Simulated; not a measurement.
# Structural relaxation of random alloy of the zinc-blende GaP-InP line, x = 0.875 (64 atoms), part 2 of 3

How does random alloy of the zinc-blende GaP-InP line, x = 0.875 (64 atoms) relax, and what do bonds, charges and levels look like afterwards?

Kohn-Sham DFT, PBE, PAW (set soft_2), plane waves.

The cell: 28 In, 32 P and 4 Ga. The host structure and its lattice constant were typed by rule, without a check against the phase diagram. Only the Γ point is sampled in the main run, in a cell whose shortest periodic width is 12 Å.

So far. Step 3 (Cell and atoms relaxed): The relaxation changed the energy by -24.8 meV/atom, and atoms moved by 0.092 Å r.m.s., 0.23 Å at most.

### 4. Structure statistics after relaxation

Bonds before and after, by the cutoffs listed below:

| pair | bonds before | bonds after | mean before (Å) | mean after (Å) | spread before (Å) | spread after (Å) |
| --- | --- | --- | --- | --- | --- | --- |
| P-In | 112 | 112 | 2.556 | 2.577 | 0.026 | 0.011 |
| P-Ga | 16 | 16 | 2.564 | 2.425 | 0.030 | 0.013 |

Density 4.52 g/cm³, 25.73 Å³ an atom.

g(r), total and by pair (bins of 0.2 Å):

| r (Å) | total | P-P | P-In | P-Ga | In-In | In-Ga | Ga-Ga |
| --- | --- | --- | --- | --- | --- | --- | --- |
| 2.40 | 0.87 | 0.00 | 0.00 | 13.95 | 0.00 | 0.00 | 0.00 |
| 2.60 | 5.39 | 0.00 | 12.36 | 0.00 | 0.00 | 0.00 | 0.00 |
| 2.80 | 0.00 | 0.00 | 0.00 | 0.00 | 0.00 | 0.00 | 0.00 |
| 3.00 | 0.00 | 0.00 | 0.00 | 0.00 | 0.00 | 0.00 | 0.00 |
| 3.20 | 0.00 | 0.00 | 0.00 | 0.00 | 0.00 | 0.00 | 0.00 |
| 3.40 | 0.00 | 0.00 | 0.00 | 0.00 | 0.00 | 0.00 | 0.00 |
| 3.60 | 0.00 | 0.00 | 0.00 | 0.00 | 0.00 | 0.00 | 0.00 |
| 3.80 | 0.00 | 0.00 | 0.00 | 0.00 | 0.00 | 0.00 | 0.00 |
| 4.00 | 0.80 | 1.96 | 0.00 | 0.00 | 0.60 | 3.52 | 0.00 |
| 4.20 | 6.10 | 11.52 | 0.00 | 0.00 | 13.40 | 10.85 | 14.45 |
| 4.40 | 0.15 | 0.61 | 0.00 | 0.00 | 0.00 | 0.00 | 0.00 |
| 4.60 | 0.09 | 0.00 | 0.20 | 0.00 | 0.00 | 0.00 | 0.00 |
| 4.80 | 2.48 | 0.00 | 4.84 | 5.88 | 0.00 | 0.00 | 0.00 |
| 5.00 | 2.56 | 0.00 | 5.21 | 4.40 | 0.00 | 0.00 | 0.00 |
| 5.20 | 0.00 | 0.00 | 0.00 | 0.00 | 0.00 | 0.00 | 0.00 |
| 5.40 | 0.00 | 0.00 | 0.00 | 0.00 | 0.00 | 0.00 | 0.00 |
| 5.60 | 0.00 | 0.00 | 0.00 | 0.00 | 0.00 | 0.00 | 0.00 |
| 5.80 | 0.73 | 1.77 | 0.00 | 0.00 | 1.18 | 1.03 | 2.42 |
| 6.00 | 1.03 | 1.76 | 0.00 | 0.00 | 2.36 | 2.31 | 2.29 |
| 6.20 | 0.34 | 0.00 | 0.66 | 0.79 | 0.00 | 0.00 | 0.00 |
| 6.40 | 2.15 | 0.00 | 4.18 | 5.21 | 0.00 | 0.00 | 0.00 |
| 6.60 | 0.48 | 0.00 | 1.09 | 0.00 | 0.00 | 0.00 | 0.00 |
| 6.80 | 0.00 | 0.00 | 0.00 | 0.00 | 0.00 | 0.00 | 0.00 |
| 7.00 | 0.25 | 0.88 | 0.00 | 0.00 | 0.17 | 0.00 | 0.00 |
| 7.20 | 3.83 | 6.69 | 0.00 | 0.00 | 8.42 | 9.51 | 6.32 |
| 7.40 | 0.63 | 1.84 | 0.01 | 0.00 | 0.75 | 0.33 | 0.00 |
| 7.60 | 2.02 | 0.00 | 4.04 | 4.04 | 0.00 | 0.00 | 0.00 |
| 7.80 | 0.75 | 0.00 | 1.49 | 1.54 | 0.00 | 0.00 | 0.00 |

Bonds by pair of elements; cutoffs follow the first minimum of g(r), held within bounds set by covalent radii, and pairs that aren't listed don't count as bonded:

| pair A-B | cutoff (Å) | bonds | mean length (Å) | spread (Å) | shortest (Å) | B about A | A about B |
| --- | --- | --- | --- | --- | --- | --- | --- |
| P-In | 2.98 | 112 | 2.58 | 0.011 | 2.56 | 3.5 | 4 |
| P-Ga | 2.83 | 16 | 2.42 | 0.013 | 2.41 | 0.5 | 4 |

How many atoms have how many bonded neighbours:

| element | mean | 4 |
| --- | --- | --- |
| Ga | 4 | 4 |
| In | 4 | 28 |
| P | 4 | 32 |

Bond angles, per cent of each kind in bins of 5°:

| angle (°) | P-In-P | In-P-In | Ga-P-In | P-Ga-P |
| --- | --- | --- | --- | --- |
| 100–105 | 0.0 | 3.4 | 0.0 | 0.0 |
| 105–110 | 69.6 | 71.4 | 23.8 | 66.7 |
| 110–115 | 30.4 | 25.2 | 76.2 | 33.3 |

Bond angles (no mean is given where the spread exceeds 20°):

| angle | count | mean (°) | spread (°) |
| --- | --- | --- | --- |
| P-In-P | 168 | 110 | 1.7 |
| In-P-In | 147 | 109 | 1.7 |
| Ga-P-In | 42 | 111 | 1.6 |
| P-Ga-P | 24 | 110 | 1.5 |
| Ga-P-Ga | 3 | 115 | 0.3 |

Rings of the network by King's shortest-path rule, up to 12 atoms, one path for each pair of neighbours; H, halogens, alkali and alkaline-earth atoms are left out, and the last column divides by all other atoms, bonded or not:

| ring size (atoms) | rings | per network atom |
| --- | --- | --- |
| 6 | 127 | 1.98 |

By these cutoffs all Ga atoms have 4, all In atoms have 4 and all P atoms have 4 bonded neighbours. The P-In-P angle averages 110° with a spread of 1.7°. All rings counted have 6 atoms.

### 5. Single point at the relaxed geometry

One more single point at the end of the walk gives the fuller output and checks the residual forces.

input.yaml reads:

```yaml
crystal:
  lattice:
    - [11.80245, 0.00013, 0.00012]
    - [0.00013, 11.81422, -0.00016]
    - [0.00012, -0.00016, 11.80976]
  atoms:
    - { symbol: In, position: [0.00258, 0.00243, 0.00478] }
    - { symbol: P, position: [0.12681, 0.12472, 0.14017] }
    - { symbol: Ga, position: [0.00274, 0.24726, 0.25074] }
    - { symbol: P, position: [0.1192, 0.36678, 0.36866] }
    [... 54 atom lines left out ...]
    - { symbol: In, position: [0.49991, 0.75517, 0.75046] }
    - { symbol: P, position: [0.61631, 0.88311, 0.88379] }
    - { symbol: In, position: [0.74998, 0.50021, 0.75042] }
    - { symbol: P, position: [0.8746, 0.62539, 0.87696] }
    - { symbol: In, position: [0.74804, 0.75313, 0.50024] }
    - { symbol: P, position: [0.87562, 0.87785, 0.62388] }
kpoints:
  mp_grid: { grid: [1, 1, 1] }
hamiltonian:
  xc: pbe
scf:
  occupations: { method: fermi_dirac, width: 0.025 }
output:
  forces: true
  stress: true
  populations: true
  dos:
    method: { smearing: { sigma: 0.08 } }
    de: 0.05
    projected: { site_lists: { Ga: [Ga], In: [In], P: [P] } }
  eigenvalues: true
  write_density: true
  write_potential: true
  volumetric_format: npy
```

Started as:

```
dft run input.yaml --threads 4 --pin off --max-ram 8192MiB --backend cpu --events-out ev --progress --plain --runs-dir out
```

Numbers of over 12 decimals in the logs are rounded to 6 here.

Output:

```text
[...]
Crystal: 64 atoms, lattice volume = 1646.714 Å³
Basis set: ecut = 420 eV, 32231 PW (Γ), exchange–correlation on 160×160×160 points (8 copies of the dense FFT grid, shifted against one another)
Bands: 352, of which v1, the nominal top of the filled ones, is band 288 counted from 1 (287 counted from 0)
Symmetry: 1 space group operations
[...]
k-points: 1
[...]
SCF iter   1: F=—  HF=-196066.042101 eV  |F-HF|=—  |Δ(HF+E_count)|=         —  Δρ=9.02e-4  dr2=1.09e-2  ethr=1.77e-3  ⟨swp⟩=8.0  Hψ=1603  notcnv=0  defer=13
[...]
SCF iter   8: F=-196066.008712 eV  HF=-196066.008712 eV  |F-HF|=9.26e-9  |Δ(HF+E_count)|=   2.11e-7  Δρ=1.28e-6  dr2=3.92e-8  ethr=1.74e-11  ⟨swp⟩=20.0  Hψ=3029  notcnv=0
SCF 1 converged in 8 iterations: F = -196066.008712 eV  dr2 = 3.92e-8
[...]
SCF converged after 8 iterations
Free energy (F): -196066.008712 eV
[...]
Internal energy: -196066.008625 eV  (E = F + TS)
E sigma→0 (E₀):  -196066.008669 eV
Entropy (-TS):   -0.000087 eV (-0.001 meV/atom)
Fermi energy:    6.738580 eV
[...]
--- Forces (eV/Å), atoms counted from 1 ---
  atom   1  In     0.00156837     0.00161708     0.00325969
  atom   2  P     -0.00013916     0.00035550    -0.00627307
  atom   3  Ga     0.00181245    -0.00132395     0.00117689
  atom   4  P     -0.00148811     0.00376459     0.00116105
  atom   5  Ga     0.00293920     0.00223745     0.00123250
  atom   6  P      0.00095886     0.00631136    -0.00049221
  atom   7  In    -0.00123842    -0.00378455     0.00330279
  atom   8  P      0.00115890     0.00142567    -0.00223803
  atom   9  In    -0.00082813     0.00112707    -0.00108885
  atom  10  P     -0.00140436     0.00078006     0.00140181
  atom  11  In     0.00115312    -0.00252995     0.00024097
  atom  12  P     -0.00026755     0.00436713    -0.00095053
  atom  13  In     0.00347407    -0.00074042    -0.00063098
  atom  14  P     -0.00219794     0.00370128    -0.00399993
[...]
atom  63  In    -0.00297488     0.00075863    -0.00167116
  atom  64  P      0.00114383    -0.00096835     0.00013291
  max |Σ_I F_I| component: 4.24e-6 eV/Å
--- Stress (GPa, compression-positive) ---
       -0.002720       0.001246      -0.000206
        0.001246       0.001354       0.000782
       -0.000206       0.000782      -0.000508
  P = ⅓ Tr σ = -0.0006 GPa (-0.006 kbar)
--- Band table (eV) ---
[...]
--- Löwdin populations: 64 sites ---
  site symbol       q [e]
     0     In     12.6720
     1      P      5.1628
     2     Ga     12.9102
[...]
63      P      5.2825
  spilling = 0.002324 (of n_electrons = 576.000000)
```

The job ended after 22 s (4 threads of Arm Neoverse V2, shared host; peak memory 1.9 GiB; 85 s of CPU time).

The run gave:

```
free energy                                      : -196066.0087 eV
free energy per atom                             : -3063.5314 eV/atom
SCF cycles                                       : 8
pressure                                         : -0.0006244 GPa
r.m.s. force component                           : 0.00212 eV/Å
longest force                                    : 0.00784 eV/Å
Fermi energy                                     : 6.739 eV
gap (highest filled to lowest empty level) : 0.4958 eV
spilling of the projection                       : 0.002324
```

Löwdin charges by element (they lack the spilled electrons, 0.021 e an atom on average):

| element | coordination | atoms | mean charge (e) | spread | least | most |
| --- | --- | --- | --- | --- | --- | --- |
| Ga | all | 4 | 0.0902 | 0.001 | 0.0895 | 0.0919 |
| In | all | 28 | 0.323 | 0.0032 | 0.318 | 0.329 |
| P | all | 32 | -0.252 | 0.0403 | -0.284 | -0.160 |

Charge against the make-up of the first shell:

| Ga neighbours of P | atoms | mean charge (e) |
| --- | --- | --- |
| 0 | 19 | -0.282 |
| 1 | 10 | -0.22 |
| 2 | 3 | -0.162 |

Density of states as counts of states in windows of 1 eV (from the Fermi level), total and the larger projections:

| from (eV) | to (eV) | total | P p | In p | In s | P s |
| --- | --- | --- | --- | --- | --- | --- |
| -10 | -9 | 30.7 | 0.3 | 6.7 | 1.8 | 19.4 |
| -9 | -7 | 0.0 | 0.0 | 0.0 | 0.0 | 0.0 |
| -7 | -6 | 6.6 | 2.9 | 0.3 | 1.3 | 0.1 |
| -6 | -5 | 28.2 | 12.9 | 1.7 | 11.2 | 1.0 |
| -5 | -4 | 15.2 | 6.8 | 1.2 | 5.1 | 1.6 |
| -4 | -3 | 36.3 | 20.6 | 6.6 | 3.7 | 2.4 |
| -3 | -2 | 35.7 | 22.5 | 10.9 | 0.8 | 0.2 |
| -2 | -1 | 63.6 | 48.8 | 12.2 | 0.0 | 0.0 |
| -1 | 0 | 6.4 | 5.7 | 0.5 | 0.0 | 0.0 |
| 0 | 1 | 2.7 | 0.1 | 0.2 | 1.2 | 1.0 |
| 1 | 2 | 19.0 | 3.1 | 4.9 | 4.1 | 3.4 |
| 2 | 3 | 48.2 | 11.5 | 13.7 | 10.5 | 5.7 |
| 3 | 4 | 18.3 | 6.3 | 6.0 | 3.3 | 0.0 |

Between -15 and -10 eV lie 353 more states.

The levels nearest the highest filled one (over half full), pooled over k-points and spins:

| level less the highest filled one (eV) | occupation |
| --- | --- |
| -0.855 | 2 |
| -0.849 | 2 |
| -0.841 | 2 |
| -0.009 | 2 |
| -0.0041 | 2 |
| 0 | 2 |
| 0.496 | 0 |
| 1.28 | 0 |
| 1.34 | 0 |
| 1.35 | 0 |
| 1.41 | 0 |
| 1.78 | 0 |

Valence density in the ac plane at fractional y = 0.000, with atoms of In and Ga within 0.2 Å of it. It is the smooth field of the valence electrons, not physical close to the nuclei.

Values in e/Å³, 13 rows by 16 columns, each cell a mean:
```
 3  0  0  0  0  0  0  3  4  0  0  0  0  0  0  2
 0  0  0  0  0  0  0  0  0  0  0  0  0  0  0  0
 0  0  0  2  4  1  0  0  0  0  0  3  3  0  0  0
 0  0  0  3  6  1  0  0  0  0  0  4  5  0  0  0
 0  0  0  0  0  0  0  0  0  0  0  0  0  0  0  0
 1  0  0  0  0  0  0  1  1  0  0  0  0  0  0  1
 7  1  0  0  0  0  0  8 14  0  0  0  0  0  0  4
 1  0  0  0  0  0  0  0  1  0  0  0  0  0  0  1
 0  0  0  0  0  0  0  0  0  0  0  1  1  0  0  0
 0  0  0  6 16  0  0  0  0  0  0  5  6  1  0  0
 0  0  0  1  2  0  0  0  0  0  0  1  2  0  0  0
 0  0  0  0  0  0  0  0  0  0  0  0  0  0  0  0
 6  1  0  0  0  0  0  7 11  0  0  0  0  0  0  4
```
Columns run along a (11.8 Å), rows up along c (11.8 Å). Atoms in or near the plane, at fractional coordinates: In at (0.00, 0.00), Ga at (0.25, 0.25), In at (0.00, 0.50), In at (0.25, 0.75), Ga at (0.50, 0.00), In at (0.75, 0.25), Ga at (0.50, 0.50), In at (0.74, 0.75).

Electrostatic potential energy in the ac plane at fractional y = 0.000, with atoms of In and Ga within 0.2 Å of it. With pseudopotentials it is smooth inside the atoms' cores, unlike the true potential.

Ten even steps from '0' (-35 eV) to '9' (11 eV), each cell a mean:
```
004899999999986444579999999999730
457999999999998666799999999999875
999999999999999999999999999999999
999999887789999999999998778999999
999998621148999999999863114799999
999997300016899999999840001589999
999998400027999999999841001689999
999999753468999999999975346899999
999999998899999999999999889999999
889999999999999888999999999999988
136899999999997544689999999999852
003799999999985444479999999999620
003799999999986444479999999999620
347899999999998655789999999999863
889999999999999999999999999999998
999999988899999999999998778999999
999998754468999999999973113799999
999998544447999999999840000589999
999998544458999999999851001689999
999999865679999999999985446899999
999999999999999999999999889999999
778999999999999888899999999999987
025899999999987544689999999999741
003799999999985444479999999998610
```
Columns run along a (11.8 Å; values clipped at the 3rd and 97th percentile), rows up along c (11.8 Å). Atoms in or near the plane, at fractional coordinates: In at (0.00, 0.00), Ga at (0.25, 0.25), In at (0.00, 0.50), In at (0.25, 0.75), Ga at (0.50, 0.00), In at (0.75, 0.25), Ga at (0.50, 0.50), In at (0.74, 0.75).

Mean Löwdin charges: Ga +0.09, In +0.32, P -0.25 e. Charges this small depend on the projection, at times even in sign. The charge on P changes by +0.061 e for each Ga neighbour that takes the place of another kind, on average.

A closer look about Ga3, one of the 4 Ga atoms: 10 atoms, nearest first, numbered in the order of the input, with positions taken from that point.

| atom | x | y | z | distance (Å) | bonds | Löwdin charge (e) |
| --- | --- | --- | --- | --- | --- | --- |
| Ga3 | 0.00 | 0.00 | 0.00 | 0.00 | 4 | 0.09 |
| P38 | -1.44 | -1.37 | 1.37 | 2.41 | 4 | -0.22 |
| P4 | 1.37 | 1.41 | 1.39 | 2.41 | 4 | -0.22 |
| P40 | -1.42 | 1.39 | -1.40 | 2.43 | 4 | -0.22 |
| P2 | 1.46 | -1.45 | -1.31 | 2.44 | 4 | -0.16 |
| In9 | 0.00 | -2.89 | 2.89 | 4.09 | 4 | 0.33 |
| In1 | 0.00 | -2.89 | -2.90 | 4.10 | 4 | 0.33 |
| In15 | 2.92 | -0.02 | 2.90 | 4.11 | 4 | 0.32 |
| In7 | 2.92 | -0.02 | -2.90 | 4.12 | 4 | 0.32 |
| Ga5 | 2.95 | -2.89 | 0.00 | 4.13 | 4 | 0.09 |

The column of bonds counts only the pairs P-In within 2.98 Å, P-Ga within 2.83 Å; other neighbours, such as metal atoms beside each other in a compound, aren't counted, and periodic images can show an atom twice.

### 6. K-mesh 2×2×2

Large cells are often run on few k-points; this run checks whether the reference had enough.

Edit input.yaml of step 5 so:

```diff
@@ -8,3 +8,3 @@
 kpoints:
-  mp_grid: { grid: [1, 1, 1] }
+  mp_grid: { grid: [2, 2, 2] }
 hamiltonian:
@@ -22,4 +22 @@
   eigenvalues: true
-  write_density: true
-  write_potential: true
-  volumetric_format: npy
```

Output:

```text
[...]
Crystal: 64 atoms, lattice volume = 1646.714 Å³
Basis set: ecut = 420 eV, 32231 PW (Γ), exchange–correlation on 160×160×160 points (8 copies of the dense FFT grid, shifted against one another)
Bands: 352, of which v1, the nominal top of the filled ones, is band 288 counted from 1 (287 counted from 0)
Symmetry: 1 space group operations
[...]
k-points: 8
[...]
SCF iter   1: F=—  HF=-196069.906141 eV  |F-HF|=—  |Δ(HF+E_count)|=         —  Δρ=1.64e-3  dr2=1.01e-1  ethr=1.77e-3  ⟨swp⟩=8.0  Hψ=12906  notcnv=0  defer=76
[...]
SCF iter   7: F=—  HF=-196069.862065 eV  |F-HF|=—  |Δ(HF+E_count)|=   3.33e-4  Δρ=6.10e-6  dr2=1.06e-6  ethr=1.97e-9  ⟨swp⟩=3.0  Hψ=5209  notcnv=0  defer=438
SCF iter   8: F=-196069.862067 eV  HF=-196069.862066 eV  |F-HF|=1.20e-7  |Δ(HF+E_count)|=   1.47e-6  Δρ=1.72e-6  dr2=5.87e-8  ethr=1.74e-11  ⟨swp⟩=12.2  Hψ=15082  notcnv=0
SCF 1 converged in 8 iterations: F = -196069.862067 eV  dr2 = 5.87e-8
[...]
SCF converged after 8 iterations
Free energy (F): -196069.862067 eV
[...]
Internal energy: -196069.862058 eV  (E = F + TS)
E sigma→0 (E₀):  -196069.862062 eV
Entropy (-TS):   -0.000008 eV (-0.000 meV/atom)
Fermi energy:    6.699827 eV
[...]
Σ components = -196069.862067   (vs F -196069.862067, Δ=0.00e0)
--- Forces (eV/Å), atoms counted from 1 ---
  atom   1  In     0.00598331     0.00657786     0.00312629
  atom   2  P      0.00078889     0.00498731    -0.01973926
  atom   3  Ga     0.00239533    -0.00094861    -0.00329219
  atom   4  P      0.01176360     0.00922895     0.00717320
[...]
atom  64  P     -0.00117587    -0.00189490    -0.00453211
  max |Σ_I F_I| component: 3.02e-6 eV/Å
--- Stress (GPa, compression-positive) ---
       -0.093667       0.005861      -0.000026
        0.005861      -0.091418       0.000800
       -0.000026       0.000800      -0.095013
  P = ⅓ Tr σ = -0.0934 GPa (-0.934 kbar)
--- Band table (eV; the first three rows and the last of 8) ---
[...]
--- Löwdin populations: 64 sites ---
  site symbol       q [e]
     0     In     12.6933
     1      P      5.1413
     2     Ga     12.9291
[...]
63      P      5.2599
  spilling = 0.002386 (of n_electrons = 576.000000)
```

Elapsed: 4.3 min, on 4 threads; peak memory 5.8 GiB.

The program notes that it cut back its work space to fit the memory limit.

Geometry and reference: those of the single point at the relaxed geometry.

Forces differ from those of the single point at the relaxed geometry by 4.5 meV/Å r.m.s.; the energy by -60 meV/atom, the pressure by -0.093 GPa and the gap by +0.016 eV. It took 4.3 min and 8 cycles; the reference's time can't be set against it, since the two runs asked for unlike analyses.

(Continued in part 3 of 3.)

[Logs are printed without paths, hosts, clocks, repeated set-up lines and the standing remarks that a program may print on its own settings, such as how far it seeks lower states.]

[Hosts, paths, dates, database ids (printed as entryN), source tags and the programs' standing remarks are cut or masked in the printed files.]
